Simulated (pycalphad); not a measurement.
# Solubility of Mn in HCP_A3 Mg

CALPHAD calculation (pycalphad, COST 507 light-alloy database (1999)), 1 atm. The data set is of 1999 and partly superseded. Diffusion is slow at the low end, where real alloys seldom reach equilibrium.

Each column gives the Mn content (at.%) of the matrix in two-phase equilibrium with that one phase alone, all others suspended, so the columns of phases that are not stable there are metastable solubilities; "dissolved" means that the alloy named is a single phase.

```csv
T (°C),against CBCC_A12,against CUB_A13,stable phases of Mg-15Mn (at.%)
227,0.016,0.021,CBCC_A12 + HCP_A3
277,0.035,0.045,CBCC_A12 + HCP_A3
327,0.069,0.084,CBCC_A12 + HCP_A3
377,0.12,0.14,CBCC_A12 + HCP_A3
427,0.20,0.23,CBCC_A12 + HCP_A3
477,0.31,0.34,CBCC_A12 + HCP_A3
517,0.42,0.45,CBCC_A12 + HCP_A3
567,0.60,0.63,CBCC_A12 + HCP_A3
617,0.81,0.84,CBCC_A12 + HCP_A3
```

Q: Fit ln x(Mn) against 1/T for the solubility against CBCC_A12 (mole fractions, points under 5 at.%).

A: The slope gives Q ≈ 37 kJ per mole of dissolved Mn, with a prefactor of about 1.3; the line misses the points by up to 1.5 %.

HCP_A3 is hcp; CBCC_A12 is α-Mn; CUB_A13 is β-Mn.
